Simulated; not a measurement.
Species: HfOBr (charge 0, doublet). SMILES: [O]=[Hf][Br]
Structure (B3LYP-D3(BJ)/def2-TZVP minimum search):
```
Hf
O 1 1.7469
Br 1 2.5306 2 111.60
```
Charge 0, spin multiplicity 2.

Wanted: atomisation energy, in kcal/mol. Terms: six Cartesian d functions in 6-31G* and its kin unless marked 5d; open shells spin-unrestricted; spin-orbit terms left out; def2 sets with scalar-relativistic core potentials past Kr; atomisation electronic, to ground-state atoms; LANL2DZ with its own core potentials from Na on; no dispersion term unless named. First-principles rows: single points at B3LYP-D3(BJ) geometries.

| species | coefficient | E at B3LYP/6-31G* with LANL2DZ past Ar, Eh | E at B3LYP/def2-TZVPD, Eh |
|---|---|---|---|
| [O]=[Hf][Br] | -1 | -137.36249 | -2697.55200 |
| Br atom | +1 | -13.13045 | -2574.14138 |
| Hf atom | +1 | -48.75123 | -47.88111 |
| O atom | +1 | -75.06062 | -75.09698 |

 1 Eh = 627.5095 kcal/mol.

Task: Compute it at each level from the table.

Result: 
- B3LYP/6-31G* with LANL2DZ past Ar: the sum of coefficient times E is 0.42019 Eh, or 263.67 kcal/mol. Result: 263.7 kcal/mol.
- B3LYP/def2-TZVPD: the sum of coefficient times E is 0.43253 Eh, or 271.42 kcal/mol. Result: 271.4 kcal/mol.
